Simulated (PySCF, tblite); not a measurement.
Breaking a bond: NaH, singlet.

Methods: GFN2-xTB, 300 K electronic temperature (tblite); UCCSD(T) = PySCF 2.14.0 with CCSD(T) on UHF/cc-pVTZ, 1 core orbital frozen.

Energies relative to the lowest point of each curve near equilibrium, in eV; the last columns give the difference from UCCSD(T):

| R / Å | GFN2-xTB | UCCSD(T) | GFN2-xTB − UCCSD(T) |
|---|---|---|---|
| 1.41 | 0.098 | 0.953 | -0.854 |
| 1.52 | 0.000 | 0.499 | -0.499 |
| 1.62 | 0.002 | 0.243 | -0.240 |
| 1.69 | 0.035 | 0.129 | -0.094 |
| 1.76 | 0.084 | 0.056 | 0.028 |
| 1.82 | 0.134 | 0.019 | 0.115 |
| 1.89 | 0.200 | 0.000 | 0.200 |
| 1.94 | 0.250 | 0.000 | 0.250 |
| 2.01 | 0.322 | 0.016 | 0.306 |
| 2.06 | 0.374 | 0.037 | 0.337 |
| 2.22 | 0.535 | 0.148 | 0.387 |
| 2.36 | 0.653 | 0.284 | 0.368 |
| 2.56 | 0.867 | 0.509 | 0.358 |
| 2.86 | 1.207 | 0.856 | 0.351 |
| 3.12 | 1.487 | 1.129 | 0.358 |
| 3.44 | 1.805 | 1.406 | 0.399 |
| 3.76 | 2.087 | 1.606 | 0.481 |
| 4.18 | 2.399 | 1.767 | 0.632 |
| 4.66 | 2.674 | 1.854 | 0.820 |
| 5.16 | — | 1.884 | — |
| 5.69 | — | 1.892 | — |
| 6.64 | — | 1.894 | — |
| 7.61 | — | 1.895 | — |

GFN2-xTB is furthest from UCCSD(T) at 1.41 (-0.854 eV, below); its mean absolute difference over the points is 0.373 eV.

Dashes: no converged value, or the column stops at the first point that the program doubted or that broke a chosen test of continuity, which isn't proof of a fault.

The unrestricted determinant behind UCCSD(T) is spin-contaminated at 2.36 to 7.61 Å (<S²> up to 1.0, against 0.00 for a pure singlet).
